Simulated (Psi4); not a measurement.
HNa, singlet, at a GFN2-xTB geometry (such geometries of metal compounds can be far from the true shape); B3LYP/cc-pVDZ run with Psi4.

The Psi4 input:
```
memory 2 GB

molecule {
0 1
  Na   -0.00000000   -0.00000000   -0.13034799
  H     0.00000000    0.00000000    1.43382793
}

set basis cc-pvdz
set scf_type pk
set puream true
set d_convergence 1e-8
set dft_radial_points 99
set dft_spherical_points 590

energy('b3lyp')
print_variables()
```

**Question.** Write the output that Psi4 gives for this input, abridged.

**Answer.** 
```
   => Loading Basis Set <=

    Name: CC-PVDZ
    Role: ORBITAL
    Keyword: BASIS

         ---------------------------------------------------------
                                   SCF
               by Justin Turney, Rob Parrish, Andy Simmonett
                          and Daniel G. A. Smith
                              RKS Reference
         ---------------------------------------------------------

  ==> Geometry <==

    Molecular point group: c2v
    Full point group: C_inf_v

    Geometry (in Angstrom), charge = 0, multiplicity = 1:

       Center              X                  Y                   Z               Mass
    ------------   -----------------  -----------------  -----------------  -----------------
         NA           0.000000000000     0.000000000000    -0.065690569911    22.989769282000
         H            0.000000000000     0.000000000000     1.498485350089     1.007825032230

  Running in c2v symmetry.

  Rotational constants: A = ************  B =      7.13630  C =      7.13630 [cm^-1]
  Rotational constants: A = ************  B = 213940.97023  C = 213940.97023 [MHz]
  Nuclear repulsion =    3.721416013980064

  Charge       = 0
  Multiplicity = 1
  Electrons    = 12
  Nalpha       = 6
  Nbeta        = 6

  ==> Algorithm <==

  SCF Algorithm Type is PK.
  DIIS enabled.
  MOM disabled.
  Fractional occupation disabled.
  Guess Type is SAD.
  Energy threshold   = 1.00e-06
  Density threshold  = 1.00e-08
  Integral threshold = 1.00e-12

  ==> Primary Basis <==

  Basis Set: CC-PVDZ
    Blend: CC-PVDZ
    Number of shells: 11
    Number of basis functions: 23
    Number of Cartesian functions: 24
    Spherical Harmonics?: true
    Max angular momentum: 2

  ==> DFT Potential <==

   => LibXC <=

    Version 7.1.2
    S. Lehtola, C. Steigemann, M. J. T. Oliveira, and M. A. L. Marques,  SoftwareX 7, 1–5 (2018) (10.1016/j.softx.2017.11.002)

   => Composite Functional: B3LYP <=

    B3LYP Hyb-GGA Exchange-Correlation Functional

    P. J. Stephens, F. J. Devlin, C. F. Chabalowski, and M. J. Frisch,  J. Phys. Chem. 98, 11623 (1994) (10.1021/j100096a001)

    Deriv               =              1
    GGA                 =           TRUE
    Meta                =          FALSE

    Exchange Hybrid     =           TRUE
    MP2 Hybrid          =          FALSE

   => Exchange Functionals <=

    0.0800   Slater exchange
    0.7200         Becke 88

   => Exact (HF) Exchange <=

    0.2000               HF

   => Correlation Functionals <=

    0.1900   Vosko, Wilk & Nusair (VWN5_RPA)
    0.8100   Lee, Yang & Parr

   => LibXC Density Thresholds  <==

    XC_HYB_GGA_XC_B3LYP:  1.00E-15

   => Molecular Quadrature <=

    Radial Scheme          =       TREUTLER
    Pruning Scheme         =           NONE
    Nuclear Scheme         =       TREUTLER

    Blocking Scheme        =         OCTREE
    BS radius alpha        =              1
    Pruning alpha          =              1
    Radial Points          =             99
    Spherical Points       =            590
    Total Points           =         111722
    Total Blocks           =            930
    Max Points             =            256
    Max Functions          =             23
    Weights Tolerance      =       1.00E-15

  ==> Integral Setup <==

  Using in-core PK algorithm.
   Calculation information:
      Number of atoms:                   2
      Number of AO shells:              11
      Number of primitives:             60
      Number of atomic orbitals:        24
      Number of basis functions:        23

      Integral cutoff                 1.00e-12
      Number of threads:                 1

  Performing in-core PK
  Using 76452 doubles for integral storage.
  We computed 2211 shell quartets total.
  Whereas there are 2211 unique shell quartets.

  ==> DiskJK: Disk-Based J/K Matrices <==

    J tasked:                  Yes
    K tasked:                  Yes
    wK tasked:                  No
    Schwarz Cutoff:          1E-12

  Minimum eigenvalue in the overlap matrix is 4.6400297316E-03.
  Reciprocal condition number of the overlap matrix is 1.5582774473E-03.
    Using symmetric orthogonalization.

  ==> Pre-Iterations <==

  SCF Guess: Superposition of Atomic Densities via on-the-fly atomic UHF (no occupation information).

   -------------------------
    Irrep   Nso     Nmo
   -------------------------
     A1        12      12
     A2         1       1
     B1         5       5
     B2         5       5
   -------------------------
    Total      23      23
   -------------------------

  ==> Iterations <==

                        Total Energy        Delta E     RMS |[F,P]|

   @RKS iter SAD:  -162.71140099935317   -1.62711e+02   0.00000e+00
   @RKS iter   1:  -162.79307768819041   -8.16767e-02   1.40445e-02 ADIIS/DIIS
   @RKS iter   2:  -162.75558554739112    3.74921e-02   1.52133e-02 ADIIS/DIIS
   @RKS iter   3:  -162.84899811820679   -9.34126e-02   1.53286e-03 ADIIS/DIIS
   @RKS iter   4:  -162.84994461449429   -9.46496e-04   5.80598e-05 DIIS
   @RKS iter   5:  -162.84994601458789   -1.40009e-06   1.20761e-05 DIIS
   @RKS iter   6:  -162.84994604581749   -3.12296e-08   1.86949e-06 DIIS
   @RKS iter   7:  -162.84994604671814   -9.00656e-10   1.60350e-07 DIIS
   @RKS iter   8:  -162.84994604672588   -7.73070e-12   7.27593e-09 DIIS
  Energy and wave function converged.

  ==> Post-Iterations <==

   Electrons on quadrature grid:
      Ntotal   =   12.0000004611 ; deviation = 4.611e-07

    Orbital Energies [Eh]
    ---------------------

    Doubly Occupied:

[...]
    Virtual:

[...]
    Final Occupation by Irrep:
             A1    A2    B1    B2
    DOCC [     4,    0,    1,    1 ]
    NA   [     4,    0,    1,    1 ]
    NB   [     4,    0,    1,    1 ]

  @RKS Final Energy:  -162.84994604672588

   => Energetics <=

    Nuclear Repulsion Energy =              3.7214160139800638
    One-Electron Energy =                -236.0914252415900592
    Two-Electron Energy =                  81.4930578379465942
    DFT Exchange-Correlation Energy =     -11.9729946570624861
    Empirical Dispersion Energy =           0.0000000000000000
    VV10 Nonlocal Energy =                  0.0000000000000000
    Total Energy =                       -162.8499460467258757

Computation Completed

Properties will be evaluated at   0.000000,   0.000000,   0.000000 [a0]

Properties computed using the SCF density matrix

 Multipole Moments:

 ------------------------------------------------------------------------------------
     Multipole            Electronic (a.u.)      Nuclear  (a.u.)        Total (a.u.)
 ------------------------------------------------------------------------------------

 L = 1.  Multiply by 2.5417464519 to convert [e a0] to [Debye]
 Dipole X            :          0.0000000            0.0000000            0.0000000
 Dipole Y            :          0.0000000            0.0000000            0.0000000
 Dipole Z            :         -3.5820340            1.4662179           -2.1158161
 Magnitude           :                                                    2.1158161

 ------------------------------------------------------------------------------------

  Variable Map:
  ----------------------------------------------------------------------------
[...]
  Array Variable Map:
  ----------------------------------------------------------------------------
[...]
[...]
```
